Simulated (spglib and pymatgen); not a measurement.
# Pb(SeO₃)₂: a form to analyse

```cif
data_O12Pb2Se4
_chemical_formula_sum 'Pb2 Se4 O12'
_space_group_name_H-M_alt 'P21/c'
_space_group_IT_number 14
_space_group_name_Hall '-P 2ybc'
_cell_length_a 4.97853
_cell_length_b 9.02669
_cell_length_c 7.30456
_cell_angle_alpha 90.000
_cell_angle_beta 110.225
_cell_angle_gamma 90.000
loop_
_space_group_symop_operation_xyz
  'x, y, z'
  '-x, -y, -z'
  '-x, y+1/2, -z+1/2'
  'x, -y+1/2, z+1/2'
loop_
_atom_site_label
_atom_site_type_symbol
_atom_site_symmetry_multiplicity
_atom_site_Wyckoff_symbol
_atom_site_fract_x
_atom_site_fract_y
_atom_site_fract_z
_atom_site_occupancy
Pb1 Pb 2 b 0.50000 0.50000 0.50000 1
Se1 Se 4 e 0.14051 0.15151 0.31385 1
O1 O 4 e 0.41422 0.05680 0.27020 1
O2 O 4 e 0.86682 0.15345 0.08630 1
O3 O 4 e 0.22532 0.33604 0.29335 1
```

Question: Which lines does a powder of this crystal give with neutron radiation (λ = 1.5401 Å)?

Answer: Simulated powder pattern, neutron, λ = 1.5401 Å (kinematic, ideal powder, no thermal factors, coherent scattering alone; the 30 strongest lines at most, above 1 %, up to 2θ = 90°):

```tsv
2θ (°)	I/Imax (%)	hkl
16.22	67	(011)
21.39	63	(110)
23.58	69	(021)
25.97	30	(002)
26.38	78	(-1 0 2)
27.40	34	(-1 2 1)
27.45	100	(120)
28.20	70	(-1 1 2)
38.84	40	(112)
39.69	28	(-2 1 2)
40.20	32	(131)
41.38	44	(-2 2 1)
43.58	31	(220)
44.51	33	(-1 4 1)
44.54	48	(140)
54.44	52	(014)
54.60	33	(202)
54.68	29	(-2 3 3)
59.28	32	(300)
60.02	51	(-3 1 3)
61.57	31	(060)
63.94	33	(104)
65.15	52	(-2 5 2)
66.78	33	(311)
68.17	54	(-1 6 2)
76.57	27	(054)
77.31	32	(-2 5 4)
81.40	34	(-4 2 1)
85.43	30	(-4 3 3)
86.83	56	(262)
```

Coordinates from mp-558163 of the Materials Project (computed, not measured). By spglib and pymatgen, symprec 0.01 Å.
